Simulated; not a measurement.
DFT, PBE, plane waves, the program's default PAW files: Cu(111) slab of 4 layers, 2x2, C adatom, atoms displaced (Cu16C), unrelaxed, 17 atoms. Basis and mesh were picked for this test and aren't claimed converged.

```yaml
cell: 5.11, 5.11, 17.86 Å; 90, 90, 60°
distance_to_the_nearest_atom: 1.95 to 2.54 Å
task: single point
k mesh: 6×6×1
hamiltonian.xc: pbe
kind_of_files: paw
scf.occupations.method: gaussian
scf.occupations.width: 0.2 eV
scf.initial_density.chi_scale: 0.1
output.forces: true
binding of workers (--pin): off
k-point pools (--kpoint-pools): 1
memory maximum (--max-ram): 8GiB
accuracy: medium (default)
basis.precision: auto (default)
basis.xc_grid: 2 (default)
scf.eigensolver.kind: auto (default)
scf.convergence.dr2_threshold: 1e-07 (default)
scf.lower_state_search: light (default)
k-points after symmetry: 20
bands_at_the_start: 171
electrons: 308
plane waves at Γ: 7937
cutoff (eV): 420
FFT grid: 36×36×120
symmetry_operations: 1
```

Settings of this run: scf.mixing.algorithm = auto, scf.mixing.preconditioner = kerker; 4 threads.

```
iteration  dr2 (eV)     Hψ
---------  --------  -----
1            3.78e2  13576
2            9.33e1  11434
3            1.57e1   9316
4            8.46e0   4704
5            4.03e0   5332
6            1.73e0   4882
7            1.50e0   4131
8           6.39e-1   5096
9           7.16e-1   5316
10          5.65e-1   5469
11          2.55e-1   5260
12          1.38e-1   3965
13          1.28e-1   4914
14          1.04e-1   3514
…                 …      …
31          1.75e-3   3689
32          1.47e-3   4797
33          8.42e-4   4820
34          6.84e-4   4911
35          3.74e-4   4839
36          2.46e-4   4883
37          1.84e-4   4819
38          7.91e-5   5021
…                 …      …
53          1.27e-6   4621
54          7.71e-7   5186
55          4.46e-7   5234
56          1.09e-6   5310
57          3.81e-7   4485
58          4.94e-7   4158
59          2.58e-7   3853
60          5.15e-8  12229
```

It converged after 60 SCF iterations (all cycles of the run, searches included).

The cycle is slow. Which setting should be changed?

Several could match; the one computed here: scf.mixing.preconditioner = auto (default) (18 SCF iterations (all cycles of the run, searches included)) or scf.mixing.preconditioner = ldos (18 SCF iterations (all cycles of the run, searches included)), all else kept. The other changes of this size gave: scf.mixing.preconditioner = local_kerker (23); scf.mixing.preconditioner = none (25); scf.mixing.preconditioner = kerker_dos (48); scf.mixing.algorithm = broyden (66). The first change moves the result by: energy under 0.001 meV/atom, forces (largest component) 0.074 meV/Å. Counts are of single runs.

Keys are those of the program.
